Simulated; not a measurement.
**Transmission past a defect: armchair graphene nanoribbon (N = 4, H edges), N in place of one edge or surface C**

What does the defect do to the conductance?

Method: DFT PBE, plane waves, PAW; relaxation of a wire's period, in the first sound run; inputs show where later runs differ.

**1. The structure**

The cell holds 12 atoms: 8 C and 4 H. Cell: a = 12.543 Å, b = 7.000 Å, c = 4.260 Å, α = 90.0°, β = 90.0°, γ = 90.0°. Vacuum lies along a and b. The structure's axis is c.

**2. Relaxing the period**

Band widths follow the bond lengths, so the wire is relaxed first. The atoms and the third cell vector are free; the box across stays fixed as vacuum. A Fermi-Dirac smearing is set since the result may be a metal. The pressure printed is a third of the stress's trace over the whole box, vacuum included; only the stress along the axis is relaxed.

input.yaml

```yaml
crystal:
  lattice:
    - [12.543, 0.0, 0.0]
    - [0.0, 7.0, 0.0]
    - [0.0, 0.0, 4.26]
  atoms:
    - { symbol: C, position: [0.352917738, 0.5, 0.0] }
    - { symbol: C, position: [0.549004172, 0.5, 0.0] }
    - { symbol: C, position: [0.352917738, 0.5, 0.333333333] }
    - { symbol: C, position: [0.549004172, 0.5, 0.333333333] }
    - { symbol: H, position: [0.720925025, 0.5, 0.374413146] }
    - { symbol: H, position: [0.279040102, 0.5, 0.458920188] }
    - { symbol: C, position: [0.450960955, 0.5, 0.5] }
    - { symbol: C, position: [0.647047389, 0.5, 0.5] }
    - { symbol: C, position: [0.450960955, 0.5, 0.833333333] }
    - { symbol: C, position: [0.647047389, 0.5, 0.833333333] }
    - { symbol: H, position: [0.279040102, 0.5, 0.874413146] }
    - { symbol: H, position: [0.720925025, 0.5, 0.958920188] }
kpoints:
  mp_grid: { grid: [1, 1, 19] }
scf:
  occupations: { method: fermi_dirac, width: 0.05 }
hamiltonian:
  xc: pbe
relax:
  cell: { fix: [a, b, alpha, beta, gamma] }
  max_steps: 60
```

Run with:

```bash
dft run input.yaml --threads 4 --pin off --max-ram 16384MiB --backend cpu --events-out ev --progress --plain --runs-dir out
```

Numbers of over 12 decimals in the logs are rounded to 6 here.

The program printed:

```text
Engine: dft, aarch64-unknown-linux-gnu
Pseudopotentials: kind: paw
Pseudopotential: C, paw, valence charge 4, recommended cutoff 420 eV (normal), C.paw
Pseudopotential: H, paw, valence charge 1, recommended cutoff 420 eV (normal), H.paw
Functional definition: PBE
  parameter kappa = 0.804
  parameter beta = 0.066725
  exchange = pbe_x(kappa = kappa, mu = beta*pi^2/3)
  correlation = pbe_c(beta = beta)
Crystal: 12 atoms, lattice volume = 374.032 Å³
Basis set: ecut = 420 eV, 7325 PW (Γ), exchange–correlation on 180×96×60 points (8 copies of the dense FFT grid, shifted against one another)
Bands: 30, of which v1, the nominal top of the filled ones, is band 18 counted from 1 (17 counted from 0)
Symmetry: 8 space group operations
Space group: Pmma (ITA 51), of the structure as read, at distance tolerance 7.2e-5 Å
k-points: 10 of 19
Non-local potential: C, projectors of the file, l = 0: 2, l = 1: 2, l = 2: 1
Non-local potential: H, projectors of the file, l = 0: 2, l = 1: 1
PAW form: soft (Blöchl's): semilocal exchange-correlation on the pseudo side does not see the compensation charge
PAW one-centre angular grid: C, 110 points (default); XC on 64 Gauss nodes
PAW one-centre angular grid: H, 110 points (default); XC on 64 Gauss nodes
Initial density: superposition of atomic densities (neutral atoms: chi_scale 0, normalization atom), corrected by the library's trained network
Initial wavefunctions: pseudopotential atomic-orbital guess
Functional: x = pbe(κ = 0.804, μ = 0.219515), c = pbe(β = 0.066725)
SCF iter   1: F=—  HF=-2070.581422 eV  |F-HF|=—  |Δ(HF+E_count)|=         —  Δρ=2.40e-3  dr2=5.58e-2  ethr=1.77e-3  ⟨swp⟩=6.5  Hψ=1610  notcnv=0  defer=21
preconditioner: auto → Resta (q_TF=auto, 1.847 Å⁻¹)  ε∞=1.7  [insulator: Δε(μ)=2.362 eV  Ē_g=13.655 eV  σ=0.050 eV  W_gap=1.00  n_scr=44 (ndim 8)  ℏωp=11.5 eV  f_vac=0.666  D(μ)=0.00/eV (n_scr^D=0)  ε∞_Penn≈1.7  vacuum switching on, ρ_ref=1.4e-2 e/Å³]
SCF iter   2: F=—  HF=-2070.568323 eV  |F-HF|=—  |Δ(HF+E_count)|=   1.31e-2  Δρ=1.51e-3  dr2=8.40e-3  ethr=1.55e-4  ⟨swp⟩=2.4  Hψ=549  notcnv=0  defer=49
SCF iter   3: F=—  HF=-2070.567871 eV  |F-HF|=—  |Δ(HF+E_count)|=   4.53e-4  Δρ=6.53e-4  dr2=1.66e-3  ethr=2.33e-5  ⟨swp⟩=2.0  Hψ=457  notcnv=0  defer=49
SCF iter   4: F=—  HF=-2070.568459 eV  |F-HF|=—  |Δ(HF+E_count)|=   5.88e-4  Δρ=1.35e-4  dr2=6.39e-5  ethr=4.61e-6  ⟨swp⟩=2.6  Hψ=480  notcnv=0  defer=49
SCF iter   5: F=—  HF=-2070.568611 eV  |F-HF|=—  |Δ(HF+E_count)|=   1.53e-4  Δρ=3.44e-5  dr2=2.64e-6  ethr=1.77e-7  ⟨swp⟩=2.1  Hψ=490  notcnv=0  defer=49
SCF iter   6: F=-2070.568613 eV  HF=-2070.568613 eV  |F-HF|=7.54e-8  |Δ(HF+E_count)|=   1.27e-6  Δρ=4.59e-6  dr2=3.58e-8  ethr=2.78e-10  ⟨swp⟩=3.1  Hψ=1144  notcnv=0
SCF 1 converged in 6 iterations: F = -2070.568613 eV  dr2 = 3.58e-8
  greatest PAW one-centre occupation: 0.674 electrons in one spin orbital (limit 2), on the C atom at site 8 (counted from 0), in its partial waves of l = 0
relax step   1: F+E_penalty+E_count = -2070.56861274 eV  Δ(F+E_penalty+E_count) = +0.000e0 eV  max|allowed force component| = 2.629e0 eV/Å  Δτ_max = 0.0000 Å  P = +0.257 GPa  Ω = 374.032 Å³  fix = [a, b, alpha, beta, gamma]  reactions: a +0.246, b +0.092 GPa  (6 SCF iters, dr2 threshold 1.00e-7 eV, accepted)
Crystal: 12 atoms, lattice volume = 379.062 Å³
Basis set: ecut = 420 eV, 7441 PW (Γ), exchange–correlation on 180×96×60 points (8 copies of the dense FFT grid, shifted against one another)
Initial density: handed on by an earlier stage of this run
Initial wavefunctions: those handed on with the density
iter 1 solved again at ethr=2.60e-4 eV; its pass at ethr=3.10e-3 eV (dr2=9.36e-2 eV) is discarded
SCF iter   1: F=—  HF=-2070.808547 eV  |F-HF|=—  |Δ(HF+E_count)|=         —  Δρ=6.19e-3  dr2=9.82e-2  ethr=2.60e-4  ⟨swp⟩=4.0  Hψ=1395  notcnv=0
preconditioner: auto → Resta (q_TF=auto, 1.843 Å⁻¹)  ε∞=1.7  [insulator: Δε(μ)=2.503 eV  Ē_g=13.471 eV  σ=0.050 eV  W_gap=1.00  n_scr=44 (ndim 8)  ℏωp=11.4 eV  f_vac=0.675  D(μ)=0.00/eV (n_scr^D=0)  ε∞_Penn≈1.7  vacuum switching on, ρ_ref=1.3e-2 e/Å³]
SCF iter   2: F=—  HF=-2070.785925 eV  |F-HF|=—  |Δ(HF+E_count)|=   2.26e-2  Δρ=2.61e-3  dr2=1.21e-2  ethr=2.60e-4  ⟨swp⟩=2.6  Hψ=558  notcnv=0
SCF iter   3: F=—  HF=-2070.785382 eV  |F-HF|=—  |Δ(HF+E_count)|=   5.43e-4  Δρ=1.03e-3  dr2=2.01e-3  ethr=3.36e-5  ⟨swp⟩=2.1  Hψ=439  notcnv=0
SCF iter   4: F=—  HF=-2070.785491 eV  |F-HF|=—  |Δ(HF+E_count)|=   1.09e-4  Δρ=2.41e-4  dr2=1.07e-4  ethr=5.60e-6  ⟨swp⟩=2.1  Hψ=410  notcnv=0
SCF iter   5: F=—  HF=-2070.785635 eV  |F-HF|=—  |Δ(HF+E_count)|=   1.44e-4  Δρ=3.38e-5  dr2=3.78e-6  ethr=2.98e-7  ⟨swp⟩=2.1  Hψ=448  notcnv=0
SCF iter   6: F=-2070.785637 eV  HF=-2070.785637 eV  |F-HF|=1.20e-7  |Δ(HF+E_count)|=   1.63e-6  Δρ=7.72e-6  dr2=1.61e-7  ethr=3.33e-9  ⟨swp⟩=5.0  Hψ=982  notcnv=0
SCF 2 converged in 6 iterations: F = -2070.785637 eV  dr2 = 1.61e-7
  greatest PAW one-centre occupation: 0.675 electrons in one spin orbital (limit 2), on the C atom at site 9 (counted from 0), in its partial waves of l = 0
relax step   2: F+E_penalty+E_count = -2070.78563668 eV  Δ(F+E_penalty+E_count) = -2.170e-1 eV  max|allowed force component| = 8.073e-1 eV/Å  Δτ_max = 0.0565 Å  P = +0.050 GPa  Ω = 379.062 Å³  energy of the carried Pulay correction = -4.040e-3 eV  fix = [a, b, alpha, beta, gamma]  reactions: a +0.319, b +0.079 GPa  (6 SCF iters, dr2 threshold 1.20e-6 eV, accepted)
Crystal: 12 atoms, lattice volume = 379.464 Å³
iter 1 solved again at ethr=2.39e-5 eV; its pass at ethr=3.10e-3 eV (dr2=8.59e-3 eV) is discarded
SCF iter   1: F=—  HF=-2070.803842 eV  |F-HF|=—  |Δ(HF+E_count)|=         —  Δρ=1.88e-3  dr2=9.65e-3  ethr=2.39e-5  ⟨swp⟩=2.3  Hψ=1287  notcnv=0
preconditioner: auto → Resta (q_TF=auto, 1.843 Å⁻¹)  ε∞=1.7  [insulator: Δε(μ)=2.478 eV  Ē_g=13.480 eV  σ=0.050 eV  W_gap=1.00  n_scr=44 (ndim 8)  ℏωp=11.4 eV  f_vac=0.672  D(μ)=0.00/eV (n_scr^D=0)  ε∞_Penn≈1.7  vacuum switching on, ρ_ref=1.3e-2 e/Å³]
SCF iter   2: F=—  HF=-2070.801030 eV  |F-HF|=—  |Δ(HF+E_count)|=   2.81e-3  Δρ=7.61e-4  dr2=1.08e-3  ethr=2.39e-5  ⟨swp⟩=2.0  Hψ=435  notcnv=0
SCF iter   3: F=—  HF=-2070.800996 eV  |F-HF|=—  |Δ(HF+E_count)|=   3.43e-5  Δρ=2.51e-4  dr2=1.72e-4  ethr=2.99e-6  ⟨swp⟩=2.2  Hψ=464  notcnv=0
SCF iter   4: F=—  HF=-2070.800978 eV  |F-HF|=—  |Δ(HF+E_count)|=   1.78e-5  Δρ=7.03e-5  dr2=9.79e-6  ethr=4.77e-7  ⟨swp⟩=2.4  Hψ=460  notcnv=0
SCF iter   5: F=-2070.800981 eV  HF=-2070.800981 eV  |F-HF|=1.08e-7  |Δ(HF+E_count)|=   2.14e-6  Δρ=1.33e-5  dr2=4.23e-7  ethr=3.33e-9  ⟨swp⟩=5.0  Hψ=991  notcnv=0
SCF 3 converged in 5 iterations: F = -2070.800981 eV  dr2 = 4.23e-7
  greatest PAW one-centre occupation: 0.677 electrons in one spin orbital (limit 2), on the C atom at site 7 (counted from 0), in its partial waves of l = 0
relax step   3: F+E_penalty+E_count = -2070.80098065 eV  Δ(F+E_penalty+E_count) = -1.534e-2 eV  max|allowed force component| = 6.889e-2 eV/Å  Δτ_max = 0.0135 Å  P = +0.068 GPa  Ω = 379.464 Å³  energy of the carried Pulay correction = -4.361e-3 eV  fix = [a, b, alpha, beta, gamma]  reactions: a -0.044, b +0.077 GPa  (5 SCF iters, dr2 threshold 1.20e-6 eV, accepted)
[...]
relax step   4: F+E_penalty+E_count = -2070.80118758 eV  Δ(F+E_penalty+E_count) = -2.069e-4 eV  max|allowed force component| = 1.483e-2 eV/Å  Δτ_max = 0.0023 Å  P = +0.020 GPa  Ω = 379.644 Å³  energy of the carried Pulay correction = -4.505e-3 eV  fix = [a, b, alpha, beta, gamma]  reactions: a -0.017, b +0.077 GPa  (4 SCF iters, dr2 threshold 2.97e-7 eV, accepted)
[...]
relax step   5: F+E_penalty+E_count = -2070.80121072 eV  Δ(F+E_penalty+E_count) = -2.314e-5 eV  max|allowed force component| = 7.754e-3 eV/Å  Δτ_max = 0.0007 Å  P = +0.022 GPa  Ω = 379.645 Å³  energy of the carried Pulay correction = -4.505e-3 eV  fix = [a, b, alpha, beta, gamma]  reactions: a -0.007, b +0.077 GPa  (4 SCF iters, dr2 threshold 1.37e-8 eV, accepted)
Initial wavefunctions: pseudopotential atomic-orbital guess (no wavefunctions were taken with the density)
iter 1 solved again at ethr=3.71e-7 eV; its pass at ethr=3.10e-3 eV (dr2=1.33e-4 eV) is discarded
SCF iter   1: F=—  HF=-2070.804499 eV  |F-HF|=—  |Δ(HF+E_count)|=         —  Δρ=7.74e-5  dr2=1.67e-6  ethr=3.71e-7  ⟨swp⟩=3.8  Hψ=2567  notcnv=0
preconditioner: auto → Resta (q_TF=auto, 1.842 Å⁻¹)  ε∞=1.7  [insulator: Δε(μ)=2.460 eV  Ē_g=13.480 eV  σ=0.050 eV  W_gap=1.00  n_scr=44 (ndim 8)  ℏωp=11.4 eV  f_vac=0.672  D(μ)=0.00/eV (n_scr^D=0)  ε∞_Penn≈1.7  vacuum switching on, ρ_ref=1.3e-2 e/Å³]
SCF iter   2: F=—  HF=-2070.805454 eV  |F-HF|=—  |Δ(HF+E_count)|=   9.56e-4  Δρ=3.90e-5  dr2=3.87e-7  ethr=4.64e-9  ⟨swp⟩=2.0  Hψ=548  notcnv=0
SCF iter   3: F=—  HF=-2070.805873 eV  |F-HF|=—  |Δ(HF+E_count)|=   4.18e-4  Δρ=4.03e-6  dr2=1.59e-8  ethr=1.08e-9  ⟨swp⟩=2.0  Hψ=565  notcnv=0
SCF iter   4: F=—  HF=-2070.805882 eV  |F-HF|=—  |Δ(HF+E_count)|=   8.97e-6  Δρ=5.48e-7  dr2=8.06e-10  ethr=4.42e-11  ⟨swp⟩=2.2  Hψ=473  notcnv=0
SCF iter   5: F=—  HF=-2070.805882 eV  |F-HF|=—  |Δ(HF+E_count)|=   2.31e-9  Δρ=2.54e-7  dr2=4.10e-10  ethr=1.00e-12  ⟨swp⟩=5.6  Hψ=1046  notcnv=0
SCF iter   6: F=-2070.805882 eV  HF=-2070.805882 eV  |F-HF|=3.76e-9  |Δ(HF+E_count)|=   1.00e-9  Δρ=5.75e-8  dr2=1.30e-11  ethr=1.00e-12  ⟨swp⟩=3.1  Hψ=1126  notcnv=0
SCF 6 converged in 6 iterations: F = -2070.805882 eV  dr2 = 1.30e-11
relax step   6: F+E_penalty+E_count = -2070.80588153 eV  Δ(F+E_penalty+E_count) = -4.671e-3 eV  max|allowed force component| = 7.176e-3 eV/Å  Δτ_max = 0.0000 Å  P = +0.036 GPa  Ω = 379.645 Å³  fix = [a, b, alpha, beta, gamma]  reactions: a -0.003, b +0.096 GPa  stress off target by 1.49e-2 GPa on what of the cell is left free  SCF on the basis re-selected at this cell (its energy is not comparable with the rows above)  (6 SCF iters)
basis re-selected at this cell: Δ(F+E_penalty+E_count) = -4.671e-3 eV, ΔP = +0.014 GPa vs the last step (what re-selecting the basis moved, of the pressure what is left beyond the Pulay correction that the steps carried, after the strain that the cell walked since its last selection, with what the two solves' SCF thresholds leave and, on support functions, any second-order correction that the steps lacked; it is no m [...]
SCF converged after 6 iterations
Free energy (F): -2070.805882 eV
Harris-Foulkes:  -2070.805882 eV  (|F-HF|=3.76e-9)
Internal energy: -2070.805882 eV  (E = F + TS)
E sigma→0 (E₀):  -2070.805882 eV
Fermi energy:    -1.617628 eV
--- Per-component energies (eV) ---
  E_band       = -369.908380
  E_kinetic    = 778.857761
  E_local      = -5957.738169  (includes V_loc(G=0)·N_el)
  E_nonlocal   = 225.558438
  E_hartree    = 2580.079224
  E_xc         = -418.525069
  E_vxc        = -519.629206  (∫ρ·V_xc dr)
  E_paw        = -796.931119  (= ΣΔE_a)
  E_vpaw       = -57.110390  (= ΣTr[D̂ρ^β])
  E_aug_tail   = -0.005454  (compensation charges beyond the density's cutoff)
  E_ewald      = 1517.898505
  E_smearing   = -0.000000  (= −TS)
  E_closure    = 0.000000  (closes the sum)
  Σ components = -2070.805882   (vs F -2070.805882, Δ=0.00e0)
--- Forces (eV/Å), atoms counted from 1 ---
  atom   1  C     -0.00195331     0.00000000     0.00717606
  atom   2  C     -0.00100960     0.00000000    -0.00405086
  atom   3  C     -0.00195331     0.00000000    -0.00717606
  atom   4  C     -0.00100960     0.00000000     0.00405086
  atom   5  H     -0.00128497     0.00000000    -0.00197870
  atom   6  H      0.00128497     0.00000000     0.00197870
  atom   7  C      0.00100960     0.00000000    -0.00405086
  atom   8  C      0.00195331     0.00000000     0.00717606
  atom   9  C      0.00100960     0.00000000     0.00405086
  atom  10  C      0.00195331     0.00000000    -0.00717606
  atom  11  H      0.00128497     0.00000000    -0.00197870
  atom  12  H     -0.00128497     0.00000000     0.00197870
  max |Σ_I F_I| component: 1.08e-18 eV/Å
--- Stress (GPa, compression-positive) ---
       -0.003179       0.000000       0.000000
        0.000000       0.095843       0.000000
        0.000000       0.000000       0.014858
  P = ⅓ Tr σ = 0.0358 GPa (0.358 kbar)
--- Relaxed structure (5 steps of the walk, 5 accepted, 1 SCFs on fresh bases) ---
  F+E_penalty+E_count = -2070.80588153 eV   max|allowed force component| = 7.176e-3 eV/Å   (the final SCF, on the basis selected at the relaxed cell)
  cell:  # Å, volume = 379.6446 Å³
    - [12.543, 0.0, 0.0]
    - [0.0, 7.0, 0.0]
    - [0.0, 0.0, 4.323922]
  atoms:
    - { symbol: C, position: [0.354758, 0.5, 0.00825747] }
    - { symbol: C, position: [0.548979, 0.5, -0.0006749] }
    - { symbol: C, position: [0.354758, 0.5, 0.325076] }
    - { symbol: C, position: [0.548979, 0.5, 0.334008] }
    - { symbol: H, position: [0.721727, 0.5, 0.389701] }
    - { symbol: H, position: [0.278238, 0.5, 0.443633] }
    - { symbol: C, position: [0.450986, 0.5, 0.499325] }
    - { symbol: C, position: [0.645207, 0.5, 0.508257] }
    - { symbol: C, position: [0.450986, 0.5, 0.834008] }
    - { symbol: C, position: [0.645207, 0.5, 0.825076] }
    - { symbol: H, position: [0.278238, 0.5, 0.889701] }
    - { symbol: H, position: [0.721727, 0.5, 0.943633] }
```

Elapsed: 10 s, on 4 threads of Arm Neoverse V1, shared host; peak memory 0.66 GiB.

Relaxation path:

| step | energy less that of the first step (eV) | largest force component (eV/Å) | pressure (GPa) | volume (Å³) |
| --- | --- | --- | --- | --- |
| 1 | 0.0000 | 2.6294 | 0.26 | 374.03 |
| 2 | -0.2170 | 0.8073 | 0.05 | 379.06 |
| 3 | -0.2324 | 0.0689 | 0.07 | 379.46 |
| 4 | -0.2326 | 0.0148 | 0.02 | 379.64 |
| 5 | -0.2326 | 0.0078 | 0.02 | 379.64 |
| 6* | -0.2373 | 0.0072 | 0.04 | 379.64 |

Relaxation steps marked * repeat the geometry before them on a plane-wave basis chosen anew for their cell, so energy and pressure can jump there.

The run keeps the 8 symmetry operations that it works with, so distortions that break them were not tested.

| cell as run | before | after | change |
| --- | --- | --- | --- |
| c (Å) | 4.260 | 4.324 | +1.5 % |

The atoms that moved most (Å, along periodic axes as changes of fractional coordinates times the final cell, across vacuum about the mean position):

| atom | dx | dy | dz | length |
| --- | --- | --- | --- | --- |
| H6 | -0.010 | 0.000 | -0.066 | 0.067 |
| H12 | 0.010 | 0.000 | -0.066 | 0.067 |
| H5 | 0.010 | 0.000 | 0.066 | 0.067 |
| H11 | -0.010 | 0.000 | 0.066 | 0.067 |
| C8 | -0.023 | 0.000 | 0.036 | 0.043 |
| C1 | 0.023 | 0.000 | 0.036 | 0.043 |
| C10 | -0.023 | 0.000 | -0.036 | 0.043 |
| C3 | 0.023 | 0.000 | -0.036 | 0.043 |

This step gave:

```yaml
cell_length_along_the_wire: 4.324 Å
```

The cell's length comes to 4.324 Å with spin left out.

[end of part 1 of 4]

[Logs are printed without paths, hosts, clocks, repeated set-up lines and the standing remarks that a program may print on its own settings, such as how far it seeks lower states.]

[Hosts, paths, dates, database ids (printed as entryN), source tags and the programs' standing remarks are cut or masked in the printed files.]
